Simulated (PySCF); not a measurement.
Gas-phase reaction: AlH₃ + 2 Al + 3 C₃H₈ = 3 Al(CH₃)₃

Method: PySCF energies plus ideal-gas RRHO corrections (1 bar). † marks an energy on the PBE0/def2-TZVP geometry and frequencies; other levels use their own. 6-31G* has spherical d functions here. Open shells (unrestricted): Al (multiplicity 2); the rest are closed-shell singlets. Spin-orbit splitting is ignored; it lowers the true energy and changes the entropy of Al. B3LYP is the form with VWN-RPA correlation. AlH₃: computed as isolated molecules; such fragments, hydroxides, amides, oligomers or adducts are transient or little studied in the gas.

B3LYP/def2-TZVP† gives ΔH°(298 K) = -620 kJ.

Task: What do HF/6-31G*, PBE0/def2-SVP†, ωB97M-V/def2-TZVP† give?

Result: HF/6-31G*: -411 kJ; PBE0/def2-SVP†: -612 kJ; ωB97M-V/def2-TZVP†: -677 kJ. For scale, ΔH°(298 K) is -620 kJ at this level, -677 kJ at ωB97M-V/def2-TZVP†, and runs from -712 to -411 kJ over the 18 levels computed.
